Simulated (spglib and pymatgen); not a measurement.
```cif
data_Co104La8
_chemical_formula_sum 'La8 Co104'
_space_group_name_H-M_alt 'Fm-3c'
_space_group_IT_number 226
_space_group_name_Hall '-F 4a 2 3'
_cell_length_a 11.20490
_cell_length_b 11.20490
_cell_length_c 11.20490
_cell_angle_alpha 90.000
_cell_angle_beta 90.000
_cell_angle_gamma 90.000
loop_
_atom_site_label
_atom_site_type_symbol
_atom_site_symmetry_multiplicity
_atom_site_Wyckoff_symbol
_atom_site_fract_x
_atom_site_fract_y
_atom_site_fract_z
_atom_site_occupancy
La1 La 8 a 0.25000 0.25000 0.25000 1
Co1 Co 8 b 0.00000 0.00000 0.00000 1
Co2 Co 96 i 0.00000 0.11827 0.17810 1
```

### Question
Describe the stacking of atomic layers parallel to (111) and the surface mesh of an ideal cut.

### Answer
Surface mesh 7.923 Å × 7.923 Å, angle 120.0°, area 54.36 Å². The stacking repeats (up to a lateral shift) every 6.469 Å. Layers (atoms within 0.1 Å grouped), per mesh:

| layer | height (Å) | atoms | gap to next (Å) |
|---|---|---|---|
| 1 | 0.00 | Co3 | 0.39 |
| 2 | 0.39 | Co | 0.39 |
| 3 | 0.77 | Co3 | 0.93 |
| 4 | 1.70 | Co3 | 0.30 |
| 5 | 2.00 | La | 0.30 |
| 6 | 2.30 | Co3 | 0.93 |
| 7 | 3.23 | Co3 | 0.39 |
| 8 | 3.62 | Co | 0.39 |
| 9 | 4.01 | Co3 | 0.93 |
| 10 | 4.94 | Co3 | 0.30 |
| 11 | 5.24 | La | 0.30 |
| 12 | 5.54 | Co3 | 0.93 |

Structure: Materials Project mp-30559, relaxed with DFT. Analysis: spglib and pymatgen, 0.01 Å.
